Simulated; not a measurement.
Input (B3LYP/LANL2DZ): The .json file is the Basis Set Exchange's LANL2DZ.

Input for the program:
```yaml
crystal:
  periodic: [false, false, false]
  atoms:
    - {symbol: Zn, position_ang: [-0.00119144, 0.02643681, -0.01894923]}
    - {symbol: F, position_ang: [0.66784104, 1.28324622, -1.04492430]}
    - {symbol: N, position_ang: [-0.54678419, -1.33182992, 1.05925181]}
    - {symbol: H, position_ang: [-1.18670939, -1.98475590, 0.62343225]}
    - {symbol: H, position_ang: [-0.96062740, -1.03475511, 1.93460067]}
basis:
  gaussian:
    orbitals: LANL2DZ.json
hamiltonian:
  xc: {name: B3LYP}
relax: {f_tol: 0.003, max_steps: 120}
```

Output:

```
Functional definition: B3LYP
integrals: 0.01 GiB planned
521 factors; integrals over basis functions are off by at most 1.7e-4 eV
mean field: 0.11 GiB planned
mean field evaluation 1: about -6015.5824 eV, gradient 6.8e1 eV
mean field evaluation 2: about -5983.2262 eV, gradient 1.3e2 eV
mean field evaluation 4: about -6025.2877 eV, gradient 1.1e1 eV
mean field evaluation 8: about -6025.4917 eV, gradient 1.1e-1 eV
mean field -6025.49170942 eV, -221.4327360961 hartree, gradient 5.5e-5 eV, S^2 0.000000; 0 other end points of the search recorded, 0 dependent functions left out
the calculation of the forces begins
reference -6025.49197247 eV, -221.4327457633 hartree; 15, 15 occupied and 25, 25 virtual orbitals, 521 factors
relax step   1: F+E_penalty+E_count = -6025.49170942 eV  Δ(F+E_penalty+E_count) = +0.000e0 eV  max|allowed force component| = 7.209e-1 eV/Å  Δτ_max = 0.0000 Å  (24 SCF iters, accepted)
these checks for a lower state are left out or cut short: starts, cluster_reference, orbital_swaps, neighbouring_geometries, increment
integrals: 0.01 GiB planned
521 factors; integrals over basis functions are off by at most 1.7e-4 eV
mean field: 0.11 GiB planned
mean field evaluation 16: about -6025.5235 eV, gradient 4.9e0 eV
mean field -6025.62012598 eV, -221.4374553177 hartree, gradient 1.9e-5 eV, S^2 0.000000; 0 other end points of the search recorded, 0 dependent functions left out
the calculation of the forces begins
reference -6025.62038785 eV, -221.4374649414 hartree; 15, 15 occupied and 25, 25 virtual orbitals, 521 factors
relax step   2: F+E_penalty+E_count = -6025.62012598 eV  Δ(F+E_penalty+E_count) = -1.284e-1 eV  max|allowed force component| = 8.743e-1 eV/Å  Δτ_max = 0.0819 Å  (28 SCF iters, accepted)
these checks for a lower state are left out or cut short: starts, cluster_reference, orbital_swaps, neighbouring_geometries, increment
integrals: 0.01 GiB planned
521 factors; integrals over basis functions are off by at most 1.8e-4 eV
mean field: 0.11 GiB planned
mean field evaluation 32: about -6025.6229 eV, gradient 1.3e-5 eV
mean field -6025.62294046 eV, -221.4375587480 hartree, gradient 1.3e-5 eV, S^2 0.000000; 0 other end points of the search recorded, 0 dependent functions left out
the calculation of the forces begins
reference -6025.62320316 eV, -221.4375684019 hartree; 15, 15 occupied and 25, 25 virtual orbitals, 521 factors
relax step   3: F+E_penalty+E_count = -6025.62294046 eV  Δ(F+E_penalty+E_count) = -2.814e-3 eV  max|allowed force component| = 9.621e-1 eV/Å  Δτ_max = 0.1668 Å  (33 SCF iters, accepted)
these checks for a lower state are left out or cut short: starts, cluster_reference, orbital_swaps, neighbouring_geometries, increment
integrals: 0.01 GiB planned
521 factors; integrals over basis functions are off by at most 1.7e-4 eV
mean field: 0.11 GiB planned
mean field -6025.68486662 eV, -221.4398344924 hartree, gradient 1.2e-5 eV, S^2 0.000000; 0 other end points of the search recorded, 0 dependent functions left out
the calculation of the forces begins
reference -6025.68512776 eV, -221.4398440890 hartree; 15, 15 occupied and 25, 25 virtual orbitals, 521 factors
relax step   4: F+E_penalty+E_count = -6025.68486662 eV  Δ(F+E_penalty+E_count) = -6.193e-2 eV  max|allowed force component| = 2.243e-1 eV/Å  Δτ_max = 0.0359 Å  (26 SCF iters, accepted)
these checks for a lower state are left out or cut short: starts, cluster_reference, orbital_swaps, neighbouring_geometries, increment
integrals: 0.01 GiB planned
521 factors; integrals over basis functions are off by at most 1.7e-4 eV
mean field: 0.11 GiB planned
mean field -6025.68235087 eV, -221.4397420405 hartree, gradient 1.2e-5 eV, S^2 0.000000; 0 other end points of the search recorded, 0 dependent functions left out
the calculation of the forces begins
reference -6025.68261195 eV, -221.4397516347 hartree; 15, 15 occupied and 25, 25 virtual orbitals, 521 factors
relax step   5: F+E_penalty+E_count = -6025.68235087 eV  Δ(F+E_penalty+E_count) = +2.516e-3 eV  max|allowed force component| = 4.143e-1 eV/Å  Δτ_max = 0.0190 Å  (28 SCF iters, rejected (line search))
these checks for a lower state are left out or cut short: starts, cluster_reference, orbital_swaps, neighbouring_geometries, increment
integrals: 0.01 GiB planned
521 factors; integrals over basis functions are off by at most 1.7e-4 eV
mean field: 0.11 GiB planned
mean field -6025.68708257 eV, -221.4399159271 hartree, gradient 1.2e-5 eV, S^2 0.000000; 0 other end points of the search recorded, 0 dependent functions left out
the calculation of the forces begins
reference -6025.68734375 eV, -221.4399255254 hartree; 15, 15 occupied and 25, 25 virtual orbitals, 521 factors
relax step   6: F+E_penalty+E_count = -6025.68708257 eV  Δ(F+E_penalty+E_count) = -2.216e-3 eV  max|allowed force component| = 9.086e-3 eV/Å  Δτ_max = 0.0087 Å  (29 SCF iters, accepted)
these checks for a lower state are left out or cut short: starts, cluster_reference, orbital_swaps, neighbouring_geometries, increment
integrals: 0.01 GiB planned
521 factors; integrals over basis functions are off by at most 1.7e-4 eV
mean field: 0.11 GiB planned
mean field -6025.68709008 eV, -221.4399162031 hartree, gradient 2.3e-5 eV, S^2 0.000000; 0 other end points of the search recorded, 0 dependent functions left out
the calculation of the forces begins
reference -6025.68735129 eV, -221.4399258023 hartree; 15, 15 occupied and 25, 25 virtual orbitals, 521 factors
relax step   7: F+E_penalty+E_count = -6025.68709008 eV  Δ(F+E_penalty+E_count) = -7.512e-6 eV  max|allowed force component| = 5.297e-3 eV/Å  Δτ_max = 0.0008 Å  (18 SCF iters, accepted)
these checks for a lower state are left out or cut short: starts, cluster_reference, orbital_swaps, neighbouring_geometries, increment
integrals: 0.01 GiB planned
521 factors; integrals over basis functions are off by at most 1.7e-4 eV
mean field: 0.11 GiB planned
mean field evaluation 64: about -6025.6871 eV, gradient 1.7e-5 eV
mean field -6025.68709103 eV, -221.4399162380 hartree, gradient 1.9e-5 eV, S^2 0.000000; 0 other end points of the search recorded, 0 dependent functions left out
the calculation of the forces begins
reference -6025.68735223 eV, -221.4399258370 hartree; 15, 15 occupied and 25, 25 virtual orbitals, 521 factors
relax step   8: F+E_penalty+E_count = -6025.68709103 eV  Δ(F+E_penalty+E_count) = -9.506e-7 eV  max|allowed force component| = 7.255e-5 eV/Å  Δτ_max = 0.0002 Å  (17 SCF iters, accepted)
integrals: 0.01 GiB planned
521 factors; integrals over basis functions are off by at most 1.7e-4 eV
mean field: 0.11 GiB planned
mean field -6025.68709103 eV, -221.4399162380 hartree, gradient 1.9e-5 eV, S^2 0.000000; 1 other end points of the search recorded, 0 dependent functions left out
the calculation of the forces begins
reference -6025.68735223 eV, -221.4399258370 hartree; 15, 15 occupied and 25, 25 virtual orbitals, 521 factors
Total energy: -6025.68735223 eV, -221.4399258370 hartree
Atom 0 at    -0.000448     0.070799    -0.051220 Å, force     0.000024     0.000013    -0.000013 eV/Å
Atom 1 at     0.749506     1.328212    -1.091585 Å, force     0.000040     0.000073    -0.000059 eV/Å
Atom 2 at    -0.768040    -1.216223     1.013640 Å, force    -0.000039     0.000007     0.000002 eV/Å
Atom 3 at    -1.120804    -2.102009     0.665297 Å, force    -0.000011    -0.000040     0.000044 eV/Å
Atom 4 at    -0.887685    -1.122437     2.017279 Å, force    -0.000014    -0.000052     0.000028 eV/Å
Dipole moment:    -0.269062    -0.451085     0.373225 e Å
```

The geometry given is a B3LYP-D3(BJ)/def2-TZVP minimum.
